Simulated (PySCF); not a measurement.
Gas-phase reaction: 6 H + 3 BF ⇌ B2H6 + BF3

Energies from PySCF (xtb for GFN2), thermal terms from the rigid-rotor harmonic-oscillator model, ideal gas at 1 bar. † marks an energy on the PBE0/def2-TZVP geometry and frequencies; other levels use their own. MP2 and CCSD(T) freeze the core. 6-31G* has spherical d functions here. Open shells (unrestricted): H (multiplicity 2); the rest are closed-shell singlets. GFN2 has no spin-polarisation term. B3LYP is the form with VWN-RPA correlation. MP2 isn't extrapolated to the basis-set limit. CCSD(T) isn't extrapolated to the basis-set limit.

```tsv
level	ΔH°(298 K), kJ
B3LYP/def2-TZVP†	___
BLYP/def2-TZVP†	-2040
CCSD(T)/def2-TZVPP†	___
GFN2-xTB	-2576
HF/6-31G*	-1717
M06-2X/def2-TZVP†	-2095
MP2/def2-SVP†	-2007
LDA/def2-TZVP†	___
ωB97M-V/def2-TZVP†	___
ωB97X-V/def2-TZVP†	-2098
```

Question: Complete the blanks.

Answer: 
- B3LYP/def2-TZVP†, ΔH°(298 K), kJ: -2097
- CCSD(T)/def2-TZVPP†, ΔH°(298 K), kJ: -2050
- LDA/def2-TZVP†, ΔH°(298 K), kJ: -2341
- ωB97M-V/def2-TZVP†, ΔH°(298 K), kJ: -2069
